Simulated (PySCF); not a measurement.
GeHF₂Br, SMILES [F][GeH]([F])[Br].

Coordinates come from a B3LYP-D3(BJ)/def2-SVP optimisation. This is a generated structure with no PubChem entry under its InChIKey; it may be hypothetical.

Two levels are set side by side: TDDFT-PBE/def2-SVPD (PySCF) and TDDFT-B3LYP/def2-SVPD (PySCF). Vertical, same geometry. The lowest singlet is HOMO−1→LUMO 99 % with PBE and HOMO→LUMO 99 % with the other functional; states are paired by order. Differences are taken from unrounded values.

| quantity | TDDFT-B3LYP |
|---|---|
| lowest singlet excitation (eV) | 6.05 |
| lowest triplet excitation (TDA) (eV) | 5.52 |
| first bright state (f over 0.05) (eV) | 8.38 |
| its oscillator strength | 0.10 |

Question: What does TDDFT-PBE give, and how far is it from TDDFT-B3LYP? (Estimate from the structure and the level; the computed values follow.)

Answer: 
```csv
quantity,TDDFT-PBE,TDDFT-PBE minus TDDFT-B3LYP
lowest singlet excitation (eV),5.74,-0.31
lowest triplet excitation (TDA) (eV),5.25,-0.27
first bright state (f over 0.05) (eV),7.60,-0.79
its oscillator strength,0.14,0.04
```

Functionals without exact exchange tend to place singlet excitations lower, as here. Differences between two approximate levels are no errors against the true value.

Rough cost on one machine, each run with all the roots and properties that it gave: TDDFT-B3LYP against TDDFT-PBE about 3 times.
